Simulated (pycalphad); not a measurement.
All values are pycalphad results on the COST 507 light-alloy database (1999) (1 atm), not direct measurements. These are 1990s assessments: newer ones move some temperatures and phases.

Q: How does the equilibrium phase assembly of Sn-0.73Al (at.%) change on cooling from 377 °C to 27 °C?

A: 
| T (°C) | phases above | phases below |
|---|---|---|
| 230.9 | LIQUID | BCT_A5 + LIQUID |
| 230.0 | BCT_A5 + LIQUID | BCT_A5 |
| 203.7 | BCT_A5 | BCT_A5 + FCC_A1 |
Changes were sought between steps of 10 K, so a narrower field can be missed.

FCC_A1 is fcc; BCT_A5 is bct (Sn).
